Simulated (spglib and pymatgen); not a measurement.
```
CELL_PARAMETERS angstrom
     -1.92915     3.23984     6.34543
      1.92915    -3.23984     6.34543
      1.92915     3.23984    -6.34543
ATOMIC_POSITIONS crystal
  Sc 0.50000 0.00000 0.50000
  Sc 0.87335 0.87335 0.00000
  Sc 0.12665 0.12665 0.00000
  Si 0.28035 0.78035 0.50000
  Si 0.71965 0.21965 0.50000
  Si 0.18782 0.50000 0.68782
  Si 0.81218 0.50000 0.31218
  Ni 0.87134 0.67503 0.19631
  Ni 0.12866 0.32497 0.80369
  Ni 0.47872 0.67503 0.80369
  Ni 0.52128 0.32497 0.19631
```

**Question.** Give the reciprocal lattice vectors (with 2π) and the volume of the Brillouin zone.

**Answer.** rows in 1/Å:
```
0.0000  0.9697  0.4951
1.6285  0.0000  0.4951
1.6285  0.9697  0.0000
```

Zone volume 1.564 Å⁻³.

**Question.** How many irreducible k-points remain of a Γ-centred 10×10×10 mesh, with time reversal?

**Answer.** 171 of 1000.

Coordinates from mp-1103076 of the Materials Project (computed, not measured). (spglib and pymatgen; tolerance 0.01 Å.)
